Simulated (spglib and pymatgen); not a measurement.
Tb₃Ga₈Ir₃: a form to analyse

Tb₃Ga₈Ir₃: orthorhombic, a = 4.2290 Å, b = 9.9208 Å, c = 12.3485 Å, α = 90.00°, β = 90.00°, γ = 90.00°.

**Question.** Give the spacings of the planes (2 -1 2) and (013) and the angle between them.

**Answer.** d(2 -1 2) = 1.961 Å, d(013) = 3.802 Å, angle between normals 77.4°; both lie in the zone [-5 -6 2].

**Question.** Give the spacings of the planes (-2 2 1) and (331) and the angle between them.

**Answer.** d(-2 2 1) = 1.921 Å, d(331) = 1.290 Å, angle between normals 131.6°; both lie in the zone [-1 5 -12].

**Question.** Compute d for (1 -1 3) and (2 -1 1) and their interplanar angle.

**Answer.** d(1 -1 3) = 2.827 Å, d(2 -1 1) = 2.040 Å, angle between normals 35.2°; both lie in the zone [251].

Coordinates from mp-1103954 of the Materials Project (computed, not measured). (spglib and pymatgen; tolerance 0.01 Å.)
